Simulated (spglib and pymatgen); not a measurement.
Space group P-3c1 (No. 165); a = 5.2401 Å, b = 5.2401 Å, c = 15.4290 Å, α = 90.00°, β = 90.00°, γ = 120.00°

```csv
atom,site,symmetry,x,y,z
Sr,2b,-3..,0.0000,0.0000,0.0000
Al,4d,3..,0.6667,0.3333,0.1458
Si,4d,3..,0.3333,0.6667,0.1394
O,4d,3..,0.3333,0.6667,0.2431
O,12g,1,0.0115,0.4102,0.1010
```

**Question.** List the strongest reflections for Cu Kα1 radiation (λ = 1.54056 Å).

**Answer.** Simulated powder pattern, Cu Kα1, λ = 1.54056 Å (kinematic, ideal powder, no thermal factors, no anomalous dispersion; the 30 strongest lines at most, above 1 %, up to 2θ = 90°):

```json
[
 {"2θ (°)": "11.46", "d (Å)": "7.715", "I/Imax (%)": "21", "hkl": "(0002)"},
 {"2θ (°)": "22.71", "d (Å)": "3.911", "I/Imax (%)": "100", "hkl": "(0 1 -1 2)+(1 0 -1 2)"},
 {"2θ (°)": "23.04", "d (Å)": "3.857", "I/Imax (%)": "6.4", "hkl": "(0004)"},
 {"2θ (°)": "30.39", "d (Å)": "2.939", "I/Imax (%)": "75", "hkl": "(0 1 -1 4)+(1 0 -1 4)"},
 {"2θ (°)": "34.19", "d (Å)": "2.620", "I/Imax (%)": "50", "hkl": "(1 1 -2 0)"},
 {"2θ (°)": "34.70", "d (Å)": "2.583", "I/Imax (%)": "4.4", "hkl": "(1 1 -2 1)"},
 {"2θ (°)": "38.53", "d (Å)": "2.335", "I/Imax (%)": "7.9", "hkl": "(1 1 -2 3)"},
 {"2θ (°)": "39.69", "d (Å)": "2.269", "I/Imax (%)": "4.7", "hkl": "(2 0 -2 0)"},
 {"2θ (°)": "40.28", "d (Å)": "2.237", "I/Imax (%)": "13", "hkl": "(1 0 -1 6)+(0 1 -1 6)"},
 {"2θ (°)": "41.45", "d (Å)": "2.177", "I/Imax (%)": "28", "hkl": "(2 0 -2 2)+(0 2 -2 2)"},
 {"2θ (°)": "41.64", "d (Å)": "2.167", "I/Imax (%)": "4.5", "hkl": "(1 1 -2 4)"},
 {"2θ (°)": "46.39", "d (Å)": "1.956", "I/Imax (%)": "7.5", "hkl": "(0 2 -2 4)+(2 0 -2 4)"},
 {"2θ (°)": "47.08", "d (Å)": "1.929", "I/Imax (%)": "8.8", "hkl": "(0008)"},
 {"2θ (°)": "49.63", "d (Å)": "1.835", "I/Imax (%)": "23", "hkl": "(1 1 -2 6)"},
 {"2θ (°)": "54.78", "d (Å)": "1.674", "I/Imax (%)": "18", "hkl": "(2 1 -3 2)+(1 2 -3 2)"},
 {"2θ (°)": "58.88", "d (Å)": "1.567", "I/Imax (%)": "19", "hkl": "(2 1 -3 4)+(1 2 -3 4)"},
 {"2θ (°)": "59.46", "d (Å)": "1.553", "I/Imax (%)": "16", "hkl": "(1 1 -2 8)"},
 {"2θ (°)": "61.22", "d (Å)": "1.513", "I/Imax (%)": "17", "hkl": "(3 0 -3 0)"},
 {"2θ (°)": "63.65", "d (Å)": "1.461", "I/Imax (%)": "8.0", "hkl": "(0 1 -1 10)+(1 0 -1 10)"},
 {"2θ (°)": "65.34", "d (Å)": "1.427", "I/Imax (%)": "4.2", "hkl": "(2 1 -3 6)+(1 2 -3 6)"},
 {"2θ (°)": "72.03", "d (Å)": "1.310", "I/Imax (%)": "7.5", "hkl": "(2 2 -4 0)"},
 {"2θ (°)": "72.43", "d (Å)": "1.304", "I/Imax (%)": "3.3", "hkl": "(3 0 -3 6)+(0 3 -3 6)"},
 {"2θ (°)": "74.27", "d (Å)": "1.276", "I/Imax (%)": "10", "hkl": "(2 0 -2 10)+(0 2 -2 10)"},
 {"2θ (°)": "76.65", "d (Å)": "1.242", "I/Imax (%)": "5.5", "hkl": "(3 1 -4 2)+(1 3 -4 2)"},
 {"2θ (°)": "80.14", "d (Å)": "1.197", "I/Imax (%)": "11", "hkl": "(3 1 -4 4)+(1 3 -4 4)"},
 {"2θ (°)": "80.66", "d (Å)": "1.190", "I/Imax (%)": "8.3", "hkl": "(3 0 -3 8)+(0 3 -3 8)"},
 {"2θ (°)": "82.58", "d (Å)": "1.167", "I/Imax (%)": "3.8", "hkl": "(2 2 -4 6)"},
 {"2θ (°)": "84.37", "d (Å)": "1.147", "I/Imax (%)": "8.4", "hkl": "(1 2 -3 10)+(2 1 -3 10)"},
 {"2θ (°)": "85.90", "d (Å)": "1.130", "I/Imax (%)": "3.2", "hkl": "(1 3 -4 6)+(3 1 -4 6)"},
 {"2θ (°)": "86.67", "d (Å)": "1.122", "I/Imax (%)": "2.3", "hkl": "(0 4 -4 2)+(4 0 -4 2)"}
]
```

Structure: Materials Project mp-1218484, relaxed with DFT. By spglib and pymatgen, symprec 0.01 Å.
